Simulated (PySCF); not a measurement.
Gas-phase reaction: 2 AlCl3.NH3 → 2 AlH + N2 + 4 HCl + Cl2

Energies from PySCF, thermal terms from the rigid-rotor harmonic-oscillator model, ideal gas at 1 bar. † marks an energy on the PBE0/def2-TZVP geometry and frequencies; other levels use their own. MP2 and CCSD(T) freeze the core. 6-31G* has spherical d functions here. All species are closed-shell singlets. Adducts (AlCl3.NH3) have no counterpoise correction, and HF, PBE, BLYP, B3LYP and PBE0 lack dispersion. MP2 isn't extrapolated to the basis-set limit; its ΔH°(298 K) is 1755.4 kJ in def2-SVP and 1761.5 kJ in def2-TZVPP. CCSD(T) isn't extrapolated to the basis-set limit. The harmonic model lacks anharmonicity and excited electronic states, which grow with temperature; levels with a mode under 35 cm⁻¹ are left out. Soft modes under 120 cm⁻¹ make the harmonic entropy rough for AlCl3.NH3.

| level | ΔE electronic, kJ | ΔH°(298 K), kJ | ΔS°(298 K), J/K | ΔG°(1000 K), kJ |
|---|---|---|---|---|
| CCSD(T)/def2-SVP† | 1759 | 1659 | 793 | 870 |
| HF/6-31G* | 1791 | 1683 | 800 | 885 |
| HF/def2-TZVP† | 1734 | 1634 | 793 | 846 |
| MP2/def2-SVP† | 1855 | 1755 | 793 | 967 |
| PBE/def2-SVP | 1820 | 1725 | 796 | 934 |
| PBE/def2-TZVP† | 1739 | 1639 | 793 | 851 |
| LDA/def2-TZVP† | 1939 | 1839 | 793 | 1050 |
ΔH° is lowest at HF/def2-TZVP† and highest at LDA/def2-TZVP†. No reference value is set beside these.
